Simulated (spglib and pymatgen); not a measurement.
```
CELL_PARAMETERS angstrom
      5.10958     0.00000     0.00000
      0.00000     6.58354     0.00000
     -0.04503     0.00000     8.79312
ATOMIC_POSITIONS crystal
  Na 0.74960 0.49580 0.26490
  Na 0.25040 0.50420 0.73510
  Na 0.25040 0.99580 0.73510
  Na 0.74960 0.00420 0.26490
  Na 0.76150 0.75000 0.91780
  Na 0.23850 0.25000 0.08220
  Mg 0.78350 0.25000 0.64650
  Mg 0.21650 0.75000 0.35350
  P  0.70560 0.75000 0.58550
  P  0.29440 0.25000 0.41450
  C  0.73120 0.25000 0.93650
  C  0.26880 0.75000 0.06350
  O  0.95930 0.25000 0.87320
  O  0.04070 0.75000 0.12680
  O  0.52550 0.25000 0.84990
  O  0.47450 0.75000 0.15010
  O  0.70970 0.25000 0.08240
  O  0.29030 0.75000 0.91760
  O  0.77710 0.93790 0.68130
  O  0.22290 0.06210 0.31870
  O  0.22290 0.43790 0.31870
  O  0.77710 0.56210 0.68130
  O  0.84860 0.75000 0.43300
  O  0.15140 0.25000 0.56700
  O  0.59230 0.25000 0.44580
  O  0.40770 0.75000 0.55420
```

Q: Give it as an XYZ file.

A: 
```xyz
26
Lattice="5.1096 0.0000 0.0000 0.0000 6.5835 0.0000 -0.0450 0.0000 8.7931" Properties=species:S:1:pos:R:3 pbc="T T T"
Na     3.8182     3.2641     2.3293
Na     1.2463     3.3194     6.4638
Na     1.2463     6.5559     6.4638
Na     3.8182     0.0277     2.3293
Na     3.8496     4.9377     8.0703
Na     1.2149     1.6459     0.7228
Mg     3.9742     1.6459     5.6848
Mg     1.0903     4.9377     3.1084
P      3.5790     4.9377     5.1484
P      1.4856     1.6459     3.6448
C      3.6940     1.6459     8.2348
C      1.3706     4.9377     0.5584
O      4.8623     1.6459     7.6782
O      0.2023     4.9377     1.1150
O      2.6468     1.6459     7.4733
O      2.4177     4.9377     1.3198
O      3.6226     1.6459     0.7246
O      1.4420     4.9377     8.0686
O      3.9400     6.1747     5.9908
O      1.1246     0.4088     2.8024
O      1.1246     2.8829     2.8024
O      3.9400     3.7006     5.9908
O      4.3165     4.9377     3.8074
O      0.7481     1.6459     4.9857
O      3.0063     1.6459     3.9200
O      2.0582     4.9377     4.8731
```

The structure is the DFT-relaxed one (GGA, GGA+U or r2SCAN) of Materials Project entry mp-768154. (spglib and pymatgen; tolerance 0.01 Å.)
